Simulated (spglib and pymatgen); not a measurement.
```cif
data_Ga4Se16Ta16Te16
_chemical_formula_sum 'Ta16 Ga4 Te16 Se16'
_space_group_name_H-M_alt 'F-43m'
_space_group_IT_number 216
_space_group_name_Hall 'F -4 2 3'
_cell_length_a 11.01985
_cell_length_b 11.01985
_cell_length_c 11.01985
_cell_angle_alpha 90.000
_cell_angle_beta 90.000
_cell_angle_gamma 90.000
loop_
_atom_site_label
_atom_site_type_symbol
_atom_site_symmetry_multiplicity
_atom_site_Wyckoff_symbol
_atom_site_fract_x
_atom_site_fract_y
_atom_site_fract_z
_atom_site_occupancy
Ta1 Ta 16 e 0.59745 0.59745 0.59745 1
Ga1 Ga 4 a 0.00000 0.00000 0.00000 1
Te1 Te 16 e 0.86300 0.86300 0.86300 1
Se1 Se 16 e 0.36951 0.36951 0.36951 1
```

Task: What layers does a cut along (111) meet, and what is the surface unit cell?

Result: Surface mesh 7.792 Å × 7.792 Å, angle 120.0°, area 52.58 Å². The stacking repeats (up to a lateral shift) every 6.362 Å. Layers (atoms within 0.1 Å grouped), per mesh:

```json
[
 {"layer": "1", "height (Å)": "0.00", "atoms": "Ta3", "gap to next (Å)": "1.19"},
 {"layer": "2", "height (Å)": "1.19", "atoms": "Te", "gap to next (Å)": "0.26"},
 {"layer": "3", "height (Å)": "1.45", "atoms": "Se3", "gap to next (Å)": "1.03"},
 {"layer": "4", "height (Å)": "2.48", "atoms": "Ta", "gap to next (Å)": "1.32"},
 {"layer": "5", "height (Å)": "3.80", "atoms": "Ga", "gap to next (Å)": "0.69"},
 {"layer": "6", "height (Å)": "4.49", "atoms": "Se", "gap to next (Å)": "0.18"},
 {"layer": "7", "height (Å)": "4.67", "atoms": "Te3", "gap to next (Å)": "1.69"}
]
```

The structure is the DFT-relaxed one (GGA, GGA+U or r2SCAN) of Materials Project entry mp-1104454. By spglib and pymatgen, symprec 0.01 Å.
